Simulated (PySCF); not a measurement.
Gas-phase reaction: H₃SiSiCl₃ + 3 SiH₄ → 5 SiH₃ + 3 Cl

Computed with PySCF (xtb for GFN2) and rigid-rotor harmonic-oscillator thermochemistry at 1 bar. † marks an energy on the PBE0/def2-TZVP geometry and frequencies; other levels use their own. MP2 freezes the core. 6-31G* has spherical d functions here. Open shells (unrestricted): SiH₃ (multiplicity 2), Cl (multiplicity 2, electronic degeneracy 6); the rest are closed-shell singlets. GFN2 has no spin-polarisation term. Spin-orbit splitting is ignored; it lowers the true energy and changes the entropy of Cl. B3LYP is the form with VWN-RPA correlation. H₃SiSiCl₃: computed as isolated molecules; such fragments, hydroxides, amides, oligomers or adducts are transient or little studied in the gas. MP2 isn't extrapolated to the basis-set limit; its ΔH°(298 K) is 1590.8 kJ in def2-SVP and 1720.0 kJ in def2-TZVPP. The harmonic model lacks anharmonicity and excited electronic states, which grow with temperature; levels with a mode under 35 cm⁻¹ are left out. Internal rotation in H₃SiSiCl₃ is treated as a harmonic vibration of one conformer, which makes the entropy rough.

ΔH° and ΔS° at 298 K: B3LYP/6-31G* 1569 kJ, 601 J/K; GFN2-xTB 1692 kJ, 584 J/K; MP2/def2-SVP† 1591 kJ, 599 J/K; MP2/def2-TZVPP† 1720 kJ, 599 J/K; PBE/def2-SVP 1651 kJ, 598 J/K; PBE0/def2-QZVP† 1652 kJ, 599 J/K.

### Question
With the heat capacities included, give log10 K (1 bar) at 500, 600, 1000, 2000, 2500 K from B3LYP/6-31G*, GFN2-xTB, MP2/def2-SVP†, MP2/def2-TZVPP†, PBE/def2-SVP, PBE0/def2-QZVP†.

### Answer
```json
[
 {"T (K)": "500", "B3LYP/6-31G*": "-132.5", "GFN2-xTB": "-146.2", "MP2/def2-SVP†": "-134.8", "MP2/def2-TZVPP†": "-148.3", "PBE/def2-SVP": "-141.2", "PBE0/def2-QZVP†": "-141.3"},
 {"T (K)": "600", "B3LYP/6-31G*": "-105.1", "GFN2-xTB": "-116.7", "MP2/def2-SVP†": "-107.1", "MP2/def2-TZVPP†": "-118.4", "PBE/def2-SVP": "-112.4", "PBE0/def2-QZVP†": "-112.5"},
 {"T (K)": "1000", "B3LYP/6-31G*": "-50.6", "GFN2-xTB": "-57.9", "MP2/def2-SVP†": "-51.8", "MP2/def2-TZVPP†": "-58.5", "PBE/def2-SVP": "-55.0", "PBE0/def2-QZVP†": "-55.0"},
 {"T (K)": "2000", "B3LYP/6-31G*": "-10.0", "GFN2-xTB": "-14.2", "MP2/def2-SVP†": "-10.6", "MP2/def2-TZVPP†": "-14.0", "PBE/def2-SVP": "-12.3", "PBE0/def2-QZVP†": "-12.2"},
 {"T (K)": "2500", "B3LYP/6-31G*": "-2.0", "GFN2-xTB": "-5.5", "MP2/def2-SVP†": "-2.5", "MP2/def2-TZVPP†": "-5.2", "PBE/def2-SVP": "-3.9", "PBE0/def2-QZVP†": "-3.8"}
]
```
